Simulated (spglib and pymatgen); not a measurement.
# Sm4CdIr: one structure

A powder of Sm$_{4}$CdIr is cubic.

Simulated powder pattern, Cu Kα, λ = 1.54184 Å (kinematic, ideal powder, no thermal factors, no anomalous dispersion; the 18 strongest lines at most, above 1 %, up to 2θ = 90°):

```csv
2θ (°),I/Imax (%)
11.07,13
22.24,7.0
28.09,14
31.65,39
33.63,100
36.71,39
38.46,11
46.85,7.8
50.63,11
56.38,39
57.65,15
67.27,12
69.18,7.2
70.32,14
73.68,5.3
83.83,7.6
84.90,13
86.68,14
```

Task: Assign Miller indices and find the cell.

Result: Centring F, a = b = c = 13.8485 Å, α = β = γ = 90.00°. Lines: 11.07° (111), 22.24° (222), 28.09° (331), 31.65° (422), 33.63° (511)+(333), 36.71° (440), 38.46° (531), 46.85° (711)+(551), 50.63° (731)+(553), 56.38° (660)+(822), 57.65° (555)+(751), 67.27° (933)+(755), 69.18° (10 2 0)+(862), 70.32° (951)+(773), 73.68° (10 4 0)+(864), 83.83° (884)+(12 0 0), 84.90° (11 5 1)+(777), 86.68° (10 6 4)+(12 2 2). The structure behind the pattern has space group F-43m (No. 216); the lines alone need not fix it.

Structure: Materials Project mp-1208937, relaxed with DFT. By spglib and pymatgen, symprec 0.01 Å.
